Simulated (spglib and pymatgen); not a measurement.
```cif
data_Eu2Ge4Ir4
_chemical_formula_sum 'Eu2 Ge4 Ir4'
_space_group_name_H-M_alt 'I4/mmm'
_space_group_IT_number 139
_space_group_name_Hall '-I 4 2'
_cell_length_a 4.18335
_cell_length_b 4.18335
_cell_length_c 10.54318
_cell_angle_alpha 90.000
_cell_angle_beta 90.000
_cell_angle_gamma 90.000
loop_
_atom_site_label
_atom_site_type_symbol
_atom_site_symmetry_multiplicity
_atom_site_Wyckoff_symbol
_atom_site_fract_x
_atom_site_fract_y
_atom_site_fract_z
_atom_site_occupancy
Eu1 Eu 2 a 0.00000 0.00000 0.00000 1
Ge1 Ge 4 e 0.00000 0.00000 0.37319 1
Ir1 Ir 4 d 0.00000 0.50000 0.25000 1
```

Q: List the strongest reflections for Co Kα radiation (λ = 1.79026 Å).

A: Simulated powder pattern, Co Kα, λ = 1.79026 Å (kinematic, ideal powder, no thermal factors, no anomalous dispersion; the 30 strongest lines at most, above 1 %, up to 2θ = 90°):

| 2θ (°) | I/Imax (%) | hkl |
|---|---|---|
| 19.55 | 28 | (002) |
| 26.62 | 2.2 | (101) |
| 35.23 | 1.6 | (110) |
| 38.86 | 27 | (103) |
| 39.71 | 14 | (004) |
| 40.61 | 100 | (112) |
| 50.67 | 45 | (200) |
| 54.11 | 23 | (114) |
| 54.83 | 8.5 | (202) |
| 56.77 | 8.7 | (105) |
| 61.25 | 1.4 | (006) |
| 65.64 | 12 | (213) |
| 66.23 | 13 | (204) |
| 72.67 | 21 | (116) |
| 74.49 | 15 | (220) |
| 77.89 | 3.3 | (222) |
| 79.53 | 6.7 | (215) |
| 83.41 | 2.6 | (206) |
| 85.56 | 5.5 | (008) |
| 87.36 | 2.9 | (303) |
| 87.89 | 6.9 | (224) |
| 88.47 | 25 | (312) |

Coordinates from mp-570058 of the Materials Project (computed, not measured). By spglib and pymatgen, symprec 0.01 Å.
